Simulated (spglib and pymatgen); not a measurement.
Space group Cmce (No. 64); a = 19.181 Å, b = 6.956 Å, c = 13.054 Å, α = β = γ = 90.00°

```csv
atom,site,symmetry,x,y,z
Rb,8f,m..,0.0000,0.1428,0.3277
Rb,16g,1,0.1768,0.3488,0.1287
Fe,8d,2..,0.0827,0.0000,0.0000
S,16g,1,0.3509,0.3481,0.1161
S,8f,m..,0.0000,0.2054,0.0752
```

Q: What layers does a cut along (100) meet, and what is the surface unit cell?

A: Surface mesh 6.956 Å × 13.054 Å, angle 90.0°, area 90.81 Å². The stacking repeats (up to a lateral shift) every 9.591 Å. Layers (atoms within 0.1 Å grouped), per mesh:

| layer | height (Å) | atoms | gap to next (Å) |
|---|---|---|---|
| 1 | 0.00 | Rb4 | 0.53 |
| 2 | 0.53 | S4 | 1.27 |
| 3 | 1.80 | Fe2 | 1.59 |
| 4 | 3.39 | Rb4 S4 | 1.59 |
| 5 | 4.98 | Fe2 | 1.27 |
| 6 | 6.25 | S4 | 0.53 |
| 7 | 6.78 | Rb4 | 2.81 |

Structure: Materials Project mp-1193685, relaxed with DFT. Worked out with spglib and pymatgen to 0.01 Å.
